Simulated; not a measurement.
# Decaying states in the gap of Cd3PI2Cl

A new crystal, Cd3PI2Cl: structure, gap and complex bands. It is built by putting Cl for part of the I in the Cd3PI3 structure of space group Pm, with the volume rescaled by atomic radii. The parent structure comes from the Materials Project.

Program: an electronic-structure code. Level of theory: PBEsol DFT, plane waves, PAW files, in the first sound run; inputs show where later runs differ. Results are calculated unless marked as measured.

The structure was built from a prototype and need not be the compound's stable phase.

## 1. Starting point

It takes space group Pm (No. 6, monoclinic). The conventional cell has a = 7.211 Å, b = 4.364 Å, c = 7.637 Å, α = 90.00°, β = 90.51°, γ = 90.00°. Cd has 2 P at 2.44 Å and 1 I at 2.95 Å and 1 Cl at 2.97 Å nearest. Cd has 1 P at 2.43 Å and 1 I at 2.77 Å and 2 Cl at 2.88 Å nearest. Nearest to Cd lie 1 P at 2.44 Å and 3 I at 2.76 to 2.89 Å. Nearest to P lie 4 Cd at 2.43 to 2.44 Å. I has 3 Cd at 2.89 to 2.95 Å nearest. Nearest to I lie 2 Cd at 2.76 to 2.77 Å. It derives from Cd3PI3. Cl for part of the I in the Cd3PI3 structure of space group Pm. Farther neighbours and most contacts between anions are not listed.

## 2. Relaxing the new crystal

The substituted atoms don't fit the parent's cell, so cell and atoms relax together. A small smearing keeps the run stable in case the gap closes on the way.

Contents of input.yaml:

```yaml
crystal:
  lattice:
    - [7.2108803961, 0.0, 0.0]
    - [0.0, 4.3644175819, 0.0]
    - [-0.0674724042, 0.0, 7.6371759719]
  atoms:
    - { symbol: Cd, position: [0.46971279, 0.0, 0.29189854] }
    - { symbol: Cd, position: [0.49397173, 0.5, 0.88147957] }
    - { symbol: Cd, position: [0.03910471, 0.5, 0.14969786] }
    - { symbol: P, position: [0.37586497, 0.5, 0.17823211] }
    - { symbol: I, position: [0.87538871, 0.0, 0.34198192] }
    - { symbol: I, position: [0.87257352, 0.5, 0.82257395] }
    - { symbol: Cl, position: [0.36538657, 0.0, 0.66747104] }
kpoints:
  mp_grid: { grid: [4, 6, 4] }
scf:
  occupations: { method: gaussian, width: 0.03 }
hamiltonian:
  xc: pbesol
output:
  forces: true
  stress: true
relax:
  f_tol: 0.02
  max_steps: 60
  cell: {}
```

Launch:

```bash
dft run input.yaml --threads 2 --pin off --max-ram 4096MiB --backend cpu --events-out ev --progress --plain --runs-dir out
```

Numbers of over 12 decimals in the logs are rounded to 6 here.

The program printed:

```text
Engine: dft, aarch64-unknown-linux-gnu
Pseudopotentials: kind: paw
Pseudopotential: Cd, paw, valence charge 20, recommended cutoff 420 eV (normal), Cd.paw
Pseudopotential: P, paw, valence charge 5, recommended cutoff 420 eV (normal), P.paw
Pseudopotential: I, paw, valence charge 17, recommended cutoff 420 eV (normal), I.paw
Pseudopotential: Cl, paw, valence charge 7, recommended cutoff 420 eV (normal), Cl.paw
Functional definition: PBEsol
  exchange = pbesol_x
  correlation = pbesol_c
Crystal: 7 atoms, lattice volume = 240.352 Å³
Basis set: ecut = 420 eV, 4675 PW (Γ), exchange–correlation on 100×60×108 points (8 copies of the dense FFT grid, shifted against one another)
Bands: 64, of which v1, the nominal top of the filled ones, is band 53 counted from 1 (52 counted from 0)
Symmetry: 2 space group operations
Space group: Pm (ITA 6), of the structure as read, at distance tolerance 6.2e-5 Å
k-points: 40 of 96 (time reversal used)
Non-local potential: Cd, projectors of the file, l = 0: 3, l = 1: 2, l = 2: 2, l = 3: 1
Non-local potential: P, projectors of the file, l = 0: 2, l = 1: 2, l = 2: 2
Non-local potential: I, projectors of the file, l = 0: 2, l = 1: 2, l = 2: 2, l = 3: 2
Non-local potential: Cl, projectors of the file, l = 0: 2, l = 1: 2, l = 2: 2
PAW form: soft (Blöchl's): semilocal exchange-correlation on the pseudo side does not see the compensation charge
PAW frozen core: Cd, regenerated for the run's functional, and the local potential with it (the file was generated under x = pbe(κ = 0.804, μ = 0.219515), c = pbe(β = 0.066725))
PAW frozen core: P, regenerated for the run's functional, and the local potential with it (the file was generated under x = pbe(κ = 0.804, μ = 0.219515), c = pbe(β = 0.066725))
PAW frozen core: I, regenerated for the run's functional, and the local potential with it (the file was generated under x = pbe(κ = 0.804, μ = 0.219515), c = pbe(β = 0.066725))
PAW frozen core: Cl, regenerated for the run's functional, and the local potential with it (the file was generated under x = pbe(κ = 0.804, μ = 0.219515), c = pbe(β = 0.066725))
PAW one-centre angular grid: Cd, 590 points (default); XC on 64 Gauss nodes
PAW one-centre angular grid: P, 110 points (default); XC on 64 Gauss nodes
PAW one-centre angular grid: I, 590 points (default); XC on 64 Gauss nodes
PAW one-centre angular grid: Cl, 110 points (default); XC on 64 Gauss nodes
Initial density: superposition of atomic densities (neutral atoms: chi_scale 0, normalization atom), corrected by the library's trained network
Initial wavefunctions: pseudopotential atomic-orbital guess
Functional: x = pbesol(κ = 0.804, μ = 0.123457), c = pbesol(β = 0.046)
SCF iter   1: F=—  HF=-41220.709041 eV  |F-HF|=—  |Δ(HF+E_count)|=         —  Δρ=4.25e-3  dr2=5.68e-2  ethr=1.77e-3  ⟨swp⟩=8.1  Hψ=11350  notcnv=0  defer=15
preconditioner: auto → Resta (q_TF=auto, 2.380 Å⁻¹)  ε∞=3.9  [insulator: Δε(μ)=1.248 eV  Ē_g=11.111 eV  σ=0.030 eV  W_gap=1.00  n_scr=54 (ndim 8)  ℏωp=18.9 eV  f_vac=0.205  D(μ)=0.00/eV (n_scr^D=0)  ε∞_Penn≈3.9]
SCF iter   2: F=—  HF=-41220.693564 eV  |F-HF|=—  |Δ(HF+E_count)|=   1.55e-2  Δρ=1.44e-3  dr2=7.75e-3  ethr=5.36e-5  ⟨swp⟩=2.3  Hψ=4354  notcnv=0  defer=231
SCF iter   3: F=—  HF=-41220.692088 eV  |F-HF|=—  |Δ(HF+E_count)|=   1.48e-3  Δρ=4.72e-4  dr2=6.28e-4  ethr=7.32e-6  ⟨swp⟩=2.0  Hψ=3600  notcnv=0  defer=231
SCF iter   4: F=—  HF=-41220.692228 eV  |F-HF|=—  |Δ(HF+E_count)|=   1.40e-4  Δρ=1.77e-4  dr2=1.02e-4  ethr=5.92e-7  ⟨swp⟩=2.0  Hψ=3343  notcnv=0  defer=231
SCF iter   5: F=—  HF=-41220.692311 eV  |F-HF|=—  |Δ(HF+E_count)|=   8.26e-5  Δρ=5.07e-5  dr2=9.49e-6  ethr=9.62e-8  ⟨swp⟩=2.0  Hψ=3565  notcnv=0  defer=231
SCF iter   6: F=—  HF=-41220.692265 eV  |F-HF|=—  |Δ(HF+E_count)|=   4.59e-5  Δρ=1.66e-5  dr2=8.41e-7  ethr=8.95e-9  ⟨swp⟩=2.0  Hψ=3530  notcnv=0  defer=231
SCF iter   7: F=—  HF=-41220.692266 eV  |F-HF|=—  |Δ(HF+E_count)|=   1.74e-6  Δρ=6.86e-6  dr2=1.19e-7  ethr=9.43e-11  ⟨swp⟩=5.3  Hψ=9282  notcnv=0
SCF iter   8: F=-41220.692267 eV  HF=-41220.692267 eV  |F-HF|=2.25e-8  |Δ(HF+E_count)|=   1.46e-7  Δρ=2.65e-6  dr2=1.85e-8  ethr=9.43e-11  ⟨swp⟩=5.0  Hψ=8476  notcnv=0
SCF 1 converged in 8 iterations: F = -41220.692267 eV  dr2 = 1.85e-8
  greatest PAW one-centre occupation: 1.000 electrons in one spin orbital (limit 2), on the Cd atom at site 0 (counted from 0), in its partial waves of l = 0
relax step   1: F+E_penalty+E_count = -41220.69226655 eV  Δ(F+E_penalty+E_count) = +0.000e0 eV  max|allowed force component| = 7.367e-1 eV/Å  Δτ_max = 0.0000 Å  P = -0.519 GPa  Ω = 240.352 Å³  (8 SCF iters, dr2 threshold 1.00e-7 eV, accepted)
Crystal: 7 atoms, lattice volume = 233.748 Å³
Basis set: ecut = 420 eV, 4551 PW (Γ), exchange–correlation on 100×60×108 points (8 copies of the dense FFT grid, shifted against one another)
Initial density: handed on by an earlier stage of this run
Initial wavefunctions: those handed on with the density
iter 1 solved again at ethr=2.99e-4 eV; its pass at ethr=3.10e-3 eV (dr2=3.17e-1 eV) is discarded
SCF iter   1: F=—  HF=-41221.004245 eV  |F-HF|=—  |Δ(HF+E_count)|=         —  Δρ=9.96e-3  dr2=3.26e-1  ethr=2.99e-4  ⟨swp⟩=2.2  Hψ=12033  notcnv=0
preconditioner: auto → Resta (q_TF=auto, 2.391 Å⁻¹)  ε∞=3.9  [insulator: Δε(μ)=1.244 eV  Ē_g=11.231 eV  σ=0.030 eV  W_gap=1.00  n_scr=50 (ndim 8)  ℏωp=19.1 eV  f_vac=0.182  D(μ)=0.00/eV (n_scr^D=0)  ε∞_Penn≈3.9]
SCF iter   2: F=—  HF=-41220.913687 eV  |F-HF|=—  |Δ(HF+E_count)|=   9.06e-2  Δρ=3.63e-3  dr2=3.23e-2  ethr=2.99e-4  ⟨swp⟩=3.1  Hψ=4998  notcnv=0
SCF iter   3: F=—  HF=-41220.905331 eV  |F-HF|=—  |Δ(HF+E_count)|=   8.36e-3  Δρ=1.20e-3  dr2=2.98e-3  ethr=3.05e-5  ⟨swp⟩=2.3  Hψ=4631  notcnv=0  defer=222
SCF iter   4: F=—  HF=-41220.905317 eV  |F-HF|=—  |Δ(HF+E_count)|=   1.34e-5  Δρ=3.52e-4  dr2=3.41e-4  ethr=2.82e-6  ⟨swp⟩=2.0  Hψ=3778  notcnv=0  defer=222
SCF iter   5: F=—  HF=-41220.905279 eV  |F-HF|=—  |Δ(HF+E_count)|=   3.83e-5  Δρ=1.19e-4  dr2=4.34e-5  ethr=3.21e-7  ⟨swp⟩=2.0  Hψ=4330  notcnv=0  defer=222
SCF iter   6: F=—  HF=-41220.905303 eV  |F-HF|=—  |Δ(HF+E_count)|=   2.41e-5  Δρ=5.28e-5  dr2=7.38e-6  ethr=4.09e-8  ⟨swp⟩=2.0  Hψ=4338  notcnv=0  defer=222
SCF iter   7: F=-41220.905311 eV  HF=-41220.905310 eV  |F-HF|=7.21e-7  |Δ(HF+E_count)|=   6.53e-6  Δρ=1.15e-5  dr2=5.31e-7  ethr=6.60e-10  ⟨swp⟩=4.0  Hψ=10636  notcnv=0
SCF 2 converged in 7 iterations: F = -41220.905311 eV  dr2 = 5.31e-7
[...]
[... from here on, the SCF cycles and remarks between the steps are left out ...]
relax step   4: F+E_penalty+E_count = -41220.95134096 eV  Δ(F+E_penalty+E_count) = -5.865e-3 eV  max|allowed force component| = 5.848e-2 eV/Å  Δτ_max = 0.0460 Å  P = +0.054 GPa  Ω = 230.874 Å³  energy of the carried Pulay correction = +1.337e-3 eV  (6 SCF iters, dr2 threshold 7.00e-7 eV, accepted)
relax step   5: F+E_penalty+E_count = -41220.95404560 eV  Δ(F+E_penalty+E_count) = -2.705e-3 eV  max|allowed force component| = 4.727e-2 eV/Å  Δτ_max = 0.0368 Å  P = +0.009 GPa  Ω = 231.561 Å³  energy of the carried Pulay correction = +1.238e-3 eV  (7 SCF iters, dr2 threshold 2.14e-7 eV, accepted)
relax step   6: F+E_penalty+E_count = -41220.95608273 eV  Δ(F+E_penalty+E_count) = -2.037e-3 eV  max|allowed force component| = 5.017e-2 eV/Å  Δτ_max = 0.0437 Å  P = +0.045 GPa  Ω = 231.184 Å³  energy of the carried Pulay correction = +1.292e-3 eV  (7 SCF iters, dr2 threshold 1.40e-7 eV, accepted)
relax step   7: F+E_penalty+E_count = -41220.95751963 eV  Δ(F+E_penalty+E_count) = -1.437e-3 eV  max|allowed force component| = 2.817e-2 eV/Å  Δτ_max = 0.0534 Å  P = +0.002 GPa  Ω = 231.390 Å³  energy of the carried Pulay correction = +1.263e-3 eV  (7 SCF iters, dr2 threshold 1.57e-7 eV, accepted)
relax step   8: F+E_penalty+E_count = -41220.95775093 eV  Δ(F+E_penalty+E_count) = -2.313e-4 eV  max|allowed force component| = 1.409e-2 eV/Å  Δτ_max = 0.0234 Å  P = -0.023 GPa  Ω = 231.483 Å³  energy of the carried Pulay correction = +1.250e-3 eV  (7 SCF iters, dr2 threshold 4.96e-8 eV, accepted)
relax step   9: F+E_penalty+E_count = -41220.95797076 eV  Δ(F+E_penalty+E_count) = -2.198e-4 eV  max|allowed force component| = 7.836e-3 eV/Å  Δτ_max = 0.0065 Å  P = -0.004 GPa  Ω = 231.537 Å³  energy of the carried Pulay correction = +1.242e-3 eV  (6 SCF iters, dr2 threshold 1.77e-8 eV, accepted)
relax step  10: F+E_penalty+E_count = -41220.95814785 eV  Δ(F+E_penalty+E_count) = -1.771e-4 eV  max|allowed force component| = 6.426e-3 eV/Å  Δτ_max = 0.0047 Å  P = -0.002 GPa  Ω = 231.401 Å³  energy of the carried Pulay correction = +1.261e-3 eV  (8 SCF iters, accepted)
relax step  11: F+E_penalty+E_count = -41220.95831856 eV  Δ(F+E_penalty+E_count) = -1.707e-4 eV  max|allowed force component| = 7.679e-3 eV/Å  Δτ_max = 0.0127 Å  P = +0.009 GPa  Ω = 231.290 Å³  energy of the carried Pulay correction = +1.277e-3 eV  (9 SCF iters, accepted)
relax step  12: F+E_penalty+E_count = -41220.95837345 eV  Δ(F+E_penalty+E_count) = -5.489e-5 eV  max|allowed force component| = 9.047e-3 eV/Å  Δτ_max = 0.0103 Å  P = +0.007 GPa  Ω = 231.160 Å³  energy of the carried Pulay correction = +1.296e-3 eV  (9 SCF iters, accepted)
Basis set: ecut = 420 eV, 4497 PW (Γ), exchange–correlation on 100×60×100 points (8 copies of the dense FFT grid, shifted against one another)
Initial wavefunctions: pseudopotential atomic-orbital guess (no wavefunctions were taken with the density)
iter 1 solved again at ethr=6.83e-7 eV; its pass at ethr=3.10e-3 eV (dr2=7.24e-4 eV) is discarded
SCF iter   1: F=—  HF=-41220.954871 eV  |F-HF|=—  |Δ(HF+E_count)|=         —  Δρ=2.15e-4  dr2=4.46e-6  ethr=6.83e-7  ⟨swp⟩=3.9  Hψ=17811  notcnv=0
preconditioner: auto → Resta (q_TF=auto, 2.396 Å⁻¹)  ε∞=3.9  [insulator: Δε(μ)=1.149 eV  Ē_g=11.272 eV  σ=0.030 eV  W_gap=1.00  n_scr=50 (ndim 8)  ℏωp=19.2 eV  f_vac=0.183  D(μ)=0.00/eV (n_scr^D=0)  ε∞_Penn≈3.9]
SCF iter   2: F=—  HF=-41220.956564 eV  |F-HF|=—  |Δ(HF+E_count)|=   1.69e-3  Δρ=1.08e-4  dr2=1.05e-6  ethr=4.20e-9  ⟨swp⟩=2.5  Hψ=3839  notcnv=0
SCF iter   3: F=—  HF=-41220.957137 eV  |F-HF|=—  |Δ(HF+E_count)|=   5.72e-4  Δρ=1.80e-5  dr2=4.80e-8  ethr=9.87e-10  ⟨swp⟩=2.0  Hψ=3801  notcnv=0
SCF iter   4: F=—  HF=-41220.957152 eV  |F-HF|=—  |Δ(HF+E_count)|=   1.54e-5  Δρ=1.10e-6  dr2=4.61e-9  ethr=4.53e-11  ⟨swp⟩=2.5  Hψ=4663  notcnv=0
SCF iter   5: F=—  HF=-41220.957152 eV  |F-HF|=—  |Δ(HF+E_count)|=   1.23e-8  Δρ=5.55e-7  dr2=1.60e-9  ethr=4.35e-12  ⟨swp⟩=2.2  Hψ=3747  notcnv=0
SCF iter   6: F=—  HF=-41220.957152 eV  |F-HF|=—  |Δ(HF+E_count)|=   1.71e-9  Δρ=2.25e-7  dr2=3.33e-10  ethr=1.50e-12  ⟨swp⟩=2.0  Hψ=3800  notcnv=0
SCF iter   7: F=-41220.957152 eV  HF=-41220.957152 eV  |F-HF|=1.46e-11  |Δ(HF+E_count)|=  5.97e-10  Δρ=7.18e-8  dr2=2.11e-11  ethr=1.00e-12  ⟨swp⟩=5.2  Hψ=8687  notcnv=0
SCF 13 converged in 7 iterations: F = -41220.957152 eV  dr2 = 2.11e-11
relax step  13: F+E_penalty+E_count = -41220.95715221 eV  Δ(F+E_penalty+E_count) = +1.221e-3 eV  max|allowed force component| = 8.997e-3 eV/Å  Δτ_max = 0.0000 Å  P = +0.006 GPa  Ω = 231.160 Å³  stress off target by 2.02e-2 GPa  SCF on the basis re-selected at this cell (its energy is not comparable with the rows above)  (7 SCF iters)
basis re-selected at this cell: Δ(F+E_penalty+E_count) = +1.221e-3 eV, ΔP = -0.001 GPa vs the last step (what re-selecting the basis moved, of the pressure what is left beyond the Pulay correction that the steps carried, after the strain that the cell walked since its last selection, with what the two solves' SCF thresholds leave and, on support functions, any second-order correction that the steps lacked; it is no measure of the basis error at this ecutwfc). The dense FFT grid was sized anew with the basis: this SCF ran on 50×30×50 points, the steps before it on 50×30×54, so part of this shift can come from that change (see relax.cell in the input reference). [rest of the remark cut]
SCF converged after 7 iterations
Free energy (F): -41220.957152 eV
Harris-Foulkes:  -41220.957152 eV  (|F-HF|=1.46e-11)
Internal energy: -41220.957152 eV  (E = F + TS)
E sigma→0 (E₀):  -41220.957152 eV
Fermi energy:    6.159825 eV
--- Per-component energies (eV) ---
  E_band       = -2426.006175
  E_kinetic    = 2121.921234
  E_local      = -17460.983001  (includes V_loc(G=0)·N_el)
  E_nonlocal   = -5.016834
  E_hartree    = 8237.410254
  E_xc         = -945.105731
  E_vxc        = -1098.530910  (∫ρ·V_xc dr)
  E_paw        = -22710.748858  (= ΣΔE_a)
  E_vpaw       = -2458.217673  (= ΣTr[D̂ρ^β])
  E_aug_tail   = 0.000161  (compensation charges beyond the density's cutoff)
  E_ewald      = -10460.409070
  E_core_change = 1.974691  (= ΣΔE_core)
  E_smearing   = -0.000000  (= −TS)
  E_closure    = 0.000000  (closes the sum)
  Σ components = -41220.957152   (vs F -41220.957152, Δ=0.00e0)
--- Forces (eV/Å), atoms counted from 1 ---
  atom   1  Cd    -0.00258650    -0.00000000     0.00016609
  atom   2  Cd    -0.00042481    -0.00000000    -0.00063210
  atom   3  Cd    -0.00302652    -0.00000000    -0.00270671
  atom   4  P      0.00319870     0.00000000    -0.00212464
  atom   5  I      0.00049352     0.00000000    -0.00506566
  atom   6  I      0.00327314     0.00000000     0.00899660
  atom   7  Cl    -0.00092826     0.00000000     0.00136666
  max |Σ_I F_I| component: 7.30e-7 eV/Å
--- Stress (GPa, compression-positive) ---
        0.018971       0.000000      -0.005827
        0.000000       0.008065       0.000000
       -0.005827       0.000000      -0.008222
  P = ⅓ Tr σ = 0.0063 GPa (0.063 kbar)
--- Relaxed structure (12 steps of the walk, 12 accepted, 1 SCFs on fresh bases) ---
  F+E_penalty+E_count = -41220.95715221 eV   max|allowed force component| = 8.997e-3 eV/Å   (the final SCF, on the basis selected at the relaxed cell)
  cell:  # Å, volume = 231.1597 Å³
    - [7.328026, 0.0, 0.082327]
    - [0.0, 4.366384, 0.0]
    - [0.018625, 0.0, 7.224634]
  atoms:
    - { symbol: Cd, position: [0.448306, 0.0, 0.321715] }
    - { symbol: Cd, position: [0.507814, 0.5, 0.881144] }
    - { symbol: Cd, position: [0.030595, 0.5, 0.135599] }
    - { symbol: P, position: [0.361912, 0.5, 0.189554] }
    - { symbol: I, position: [0.855243, 0.0, 0.330318] }
    - { symbol: I, position: [0.876296, 0.5, 0.786106] }
    - { symbol: Cl, position: [0.411837, 0.0, 0.688899] }
```

Elapsed: 4.2 min, on 2 threads of Arm Neoverse V2, shared host; peak memory 0.77 GiB.

The steps of the relaxation:

```
step  energy less that of the first step (eV)  largest force component (eV/Å)  pressure (GPa)  volume (Å³)
   1                                   0.0000                          0.7367           -0.52       240.35
   2                                  -0.2130                          0.2360           -0.49       233.75
   3                                  -0.2532                          0.1106            0.13       229.31
   4                                  -0.2591                          0.0585            0.05       230.87
   5                                  -0.2618                          0.0473            0.01       231.56
   6                                  -0.2638                          0.0502            0.05       231.18
   7                                  -0.2653                          0.0282            0.00       231.39
   8                                  -0.2655                          0.0141           -0.02       231.48
   9                                  -0.2657                          0.0078            0.00       231.54
  10                                  -0.2659                          0.0064            0.00       231.40
  11                                  -0.2661                          0.0077            0.01       231.29
  12                                  -0.2661                          0.0090            0.01       231.16
 13*                                  -0.2649                          0.0090            0.01       231.16
```

Relaxation steps marked * repeat the geometry before them on a plane-wave basis chosen anew for their cell, so energy and pressure can jump there.

The run keeps the 2 symmetry operations that it works with, so distortions that break them were not tested.

```
     cell as run  before  after  change
           a (Å)   7.211  7.328  +1.6 %
           b (Å)   4.364  4.366  +0.0 %
           c (Å)   7.637  7.225  -5.4 %
           β (°)   90.51  89.21  -1.4 %
volume (Å³/atom)   34.34  33.02  -3.8 %
```

The atoms that moved most (Å, as changes of fractional coordinates times the final cell):

| atom | dx | dy | dz | length |
| --- | --- | --- | --- | --- |
| Cl7 | 0.341 | 0.000 | 0.159 | 0.376 |
| Cd1 | -0.156 | 0.000 | 0.214 | 0.265 |
| I6 | 0.027 | 0.000 | -0.263 | 0.265 |
| I5 | -0.148 | 0.000 | -0.086 | 0.171 |
| P4 | -0.102 | 0.000 | 0.081 | 0.130 |
| Cd3 | -0.063 | 0.000 | -0.103 | 0.120 |
| Cd2 | 0.101 | 0.000 | -0.001 | 0.101 |

Numbers from this step:

| Quantity | Value |
| --- | --- |
| free energy | -41220.9572 eV |
| Fermi energy | 6.160 eV |
| pressure | 0.006271 GPa |

The largest force component on a free atom ends at 0.0090 eV/Å.

(Continued in part 2 of 3.)

[Logs are printed without paths, hosts, clocks, repeated set-up lines and the standing remarks that a program may print on its own settings, such as how far it seeks lower states.]

[Hosts, paths, dates, database ids (printed as entryN), source tags and the programs' standing remarks are cut or masked in the printed files.]

[New means built here by substitution; the compound itself may be known and measured.]
